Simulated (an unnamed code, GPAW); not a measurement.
# Polarising 2H-MoSTe bilayer, 3R (AB) with a field along the normal

The dipole of the cell at several fields, atoms fixed. What does the strongest field give, and what length does the slope stand for?

How it was computed: GPAW 26.7.0, plane waves (400 eV), PAW setups, PBE, 9×9 mesh, a dipole layer in the vacuum; geometry relaxed without an applied field with the unnamed code. The cell's area is 9.59 Å², and e/ε0 = 180.95 V Å.

What came out, but for one run:

```tsv
field (V/Å)	dipole (e Å)
−0.2	−0.2514
−0.1	−0.1884
−0.05	−0.1567
0.05	−0.0932
0.1	−0.0613
0.2	0.0028
0.3	?
```

To predict: What is the dipole at 0.3 V/Å?

A: A line through the 6 points has the slope α = 0.635 e Å per V/Å and the intercept p₀ = −0.1247 e Å (r.m.s. residual 2.9e−04). At 0.3 V/Å it gives p = −0.1247 + 0.635 × 0.3 = 0.0659 e Å; the run gives 0.0671 e Å, so the response stays linear to 0.6 % of the induced part. Dividing by ε0 and the area: α/(ε0 A) = 0.635 × 180.95 / 9.59 = 12.00 Å, against 9.75 Å between the outer nuclei.

**Limits.** This is the electronic response alone; ions that move would add to it in polar layers. No run was spin-polarised, so magnetic states weren't tested. Spin-orbit coupling is left out, which matters for the heavier atoms here.

Wall times in the study that this comes from, which may hold more runs than are used here (TeMoS, 6 atoms), on shared hosts:

| program | run | level | k-mesh | cutoff | hardware | runs | wall time |
| --- | --- | --- | --- | --- | --- | --- | --- |
| unnamed code | cell relaxation | PBE+D3(BJ) | 9×9×1 | 420 eV | 4 threads of Intel Xeon 6975P-C (Granite Rapids) | 1 | 23 s |

[Logs are printed without paths, hosts, clocks, repeated set-up lines and the standing remarks that a program may print on its own settings, such as how far it seeks lower states.]
